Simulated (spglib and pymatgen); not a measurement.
# Ce2Si5Ir3 in Ibam

Space group Ibam (No. 72); a = 10.012 Å, b = 11.570 Å, c = 5.896 Å, α = β = γ = 90.00°

```json
[
 {"atom": "Ce", "site": "8j", "symmetry": "..m", "x": "0.2698", "y": "0.1316", "z": "0.0000"},
 {"atom": "Si", "site": "4b", "symmetry": "222", "x": "0.0000", "y": "0.5000", "z": "0.2500"},
 {"atom": "Si", "site": "8g", "symmetry": ".2.", "x": "0.0000", "y": "0.2266", "z": "0.2500"},
 {"atom": "Si", "site": "8j", "symmetry": "..m", "x": "0.3469", "y": "0.3928", "z": "0.0000"},
 {"atom": "Ir", "site": "4a", "symmetry": "222", "x": "0.0000", "y": "0.0000", "z": "0.2500"},
 {"atom": "Ir", "site": "8j", "symmetry": "..m", "x": "0.1140", "y": "0.3610", "z": "0.0000"}
]
```

Task: Generate every atomic position in the conventional cell.

Result: 40 atoms, in fractional coordinates:

```tsv
atom	x	y	z
Ce	0.2302	0.3684	0.5000
Ce	0.2302	0.6316	0.0000
Ce	0.2698	0.1316	0.0000
Ce	0.2698	0.8684	0.5000
Ce	0.7302	0.1316	0.5000
Ce	0.7302	0.8684	0.0000
Ce	0.7698	0.3684	0.0000
Ce	0.7698	0.6316	0.5000
Si	0.0000	0.5000	0.2500
Si	0.0000	0.5000	0.7500
Si	0.5000	0.0000	0.2500
Si	0.5000	0.0000	0.7500
Si	0.0000	0.2266	0.2500
Si	0.0000	0.2266	0.7500
Si	0.0000	0.7734	0.2500
Si	0.0000	0.7734	0.7500
Si	0.5000	0.2734	0.2500
Si	0.5000	0.2734	0.7500
Si	0.5000	0.7266	0.2500
Si	0.5000	0.7266	0.7500
Si	0.1531	0.1072	0.5000
Si	0.1531	0.8928	0.0000
Si	0.3469	0.3928	0.0000
Si	0.3469	0.6072	0.5000
Si	0.6531	0.3928	0.5000
Si	0.6531	0.6072	0.0000
Si	0.8469	0.1072	0.0000
Si	0.8469	0.8928	0.5000
Ir	0.0000	0.0000	0.2500
Ir	0.0000	0.0000	0.7500
Ir	0.5000	0.5000	0.2500
Ir	0.5000	0.5000	0.7500
Ir	0.1140	0.3610	0.0000
Ir	0.1140	0.6390	0.5000
Ir	0.3860	0.1390	0.5000
Ir	0.3860	0.8610	0.0000
Ir	0.6140	0.1390	0.0000
Ir	0.6140	0.8610	0.5000
Ir	0.8860	0.3610	0.5000
Ir	0.8860	0.6390	0.0000
```

The structure is the DFT-relaxed one (GGA, GGA+U or r2SCAN) of Materials Project entry mp-1105703. (spglib and pymatgen; tolerance 0.01 Å.)
